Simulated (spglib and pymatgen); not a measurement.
**SiRu$_{2}$ in Pnma**

```cif
data_Ru8Si4
_chemical_formula_sum 'Si4 Ru8'
_space_group_name_H-M_alt 'Pnma'
_space_group_IT_number 62
_space_group_name_Hall '-P 2ac 2n'
_cell_length_a 5.27355
_cell_length_b 4.01014
_cell_length_c 7.39776
_cell_angle_alpha 90.000
_cell_angle_beta 90.000
_cell_angle_gamma 90.000
loop_
_atom_site_label
_atom_site_type_symbol
_atom_site_symmetry_multiplicity
_atom_site_Wyckoff_symbol
_atom_site_fract_x
_atom_site_fract_y
_atom_site_fract_z
_atom_site_occupancy
Si1 Si 4 c 0.20036 0.75000 0.40225 1
Ru1 Ru 4 c 0.48614 0.25000 0.21222 1
Ru2 Ru 4 c 0.16649 0.75000 0.06533 1
```

Task: How many optical modes are there at Γ, of which symmetry, and which show in IR and Raman spectra?

Result: Point group mmm, 12 atoms in the primitive cell, 36 modes. Γ = 6Ag + 3B1g + 6B2g + 3B3g + 3Au + 6B1u + 3B2u + 6B3u. Acoustic: B1u + B2u + B3u. IR active: 5B1u + 2B2u + 5B3u. Raman active: 6Ag + 3B1g + 6B2g + 3B3g. Silent: 3Au. (Labels as in phonopy's character tables, standard setting.)

Coordinates from mp-10025 of the Materials Project (computed, not measured). (spglib and pymatgen; tolerance 0.01 Å.)
